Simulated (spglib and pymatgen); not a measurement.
NaDyO$_{2}$ in R-3m

Space group R-3m, hexagonal axes (No. 166); a = b = 3.397 Å, c = 16.424 Å, α = β = 90.00°, γ = 120.00°

| atom | site | symmetry | x | y | z |
|---|---|---|---|---|---|
| Na | 3a | -3m | 0.0000 | 0.0000 | 0.0000 |
| Dy | 3b | -3m | 0.0000 | 0.0000 | 0.5000 |
| O | 6c | 3m | 0.0000 | 0.0000 | 0.2381 |

All Dy atoms are moved by 0.15 Å along [010], the rest is kept.

**Question.** Give the symmetry of the changed crystal and its independent sites.

**Answer.** Monoclinic, point group 2 (order 2, from 12), Pearson symbol mS8. Sites in one of the equivalent settings:

Space group C2 (No. 5); a = 5.8837 Å, b = 3.3970 Å, c = 5.8155 Å, α = γ = 90.00°, β = 109.71°

```json
[
 {"atom": "Na", "site": "2a", "symmetry": "2", "x": "0.0000", "y": "0.0000", "z": "0.0000"},
 {"atom": "Dy", "site": "2b", "symmetry": "2", "x": "0.5000", "y": "0.9558", "z": "0.5000"},
 {"atom": "O", "site": "4c", "symmetry": "1", "x": "0.2381", "y": "0.0000", "z": "0.7142"}
]
```

Structure: Materials Project mp-1101653, relaxed with DFT. By spglib and pymatgen, symprec 0.01 Å.
